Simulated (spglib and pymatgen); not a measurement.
Space group P-3m1 (No. 164); a = 4.179 Å, b = 4.179 Å, c = 6.622 Å, α = 90.00°, β = 90.00°, γ = 120.00°

```
atom  site  symmetry       x       y       z
----  ----  --------  ------  ------  ------
Tb      1a      -3m.  0.0000  0.0000  0.0000
Al      2d       3m.  0.6667  0.3333  0.3571
Si      2d       3m.  0.3333  0.6667  0.2621
```

In a 2×2×2 supercell of the conventional cell, repeated periodically, the Tb atom at (0.0000, 0.0000, 0.0000) of the first cell is replaced by Sc; no atom relaxes.

### Question
What space group results, and how do the sites split?

### Answer
Trigonal, point group -3m (order 12, from 12), Pearson symbol hP40. Sites in one of the equivalent settings:

Space group P-3m1 (No. 164); a = b = 8.358 Å, c = 13.244 Å, α = β = 90.00°, γ = 120.00°

```tsv
atom	site	symmetry	x	y	z
Sc	1a	-3m.	0.0000	0.0000	0.0000
Tb	1b	-3m.	0.0000	0.0000	0.5000
Tb	3e	.2/m.	0.0000	0.5000	0.0000
Tb	3f	.2/m.	0.5000	0.5000	0.5000
Al	6i	.m.	0.3333	0.1667	0.1786
Al	6i	.m.	0.1667	0.3333	0.3214
Al	2d	3m.	0.3333	0.6667	0.1786
Al	2d	3m.	0.6667	0.3333	0.3214
Si	6i	.m.	0.3333	0.1667	0.3689
Si	6i	.m.	0.1667	0.3333	0.1311
Si	2d	3m.	0.3333	0.6667	0.3689
Si	2d	3m.	0.6667	0.3333	0.1311
```

The structure is the DFT-relaxed one (GGA, GGA+U or r2SCAN) of Materials Project entry mp-10436. By spglib and pymatgen, symprec 0.01 Å.
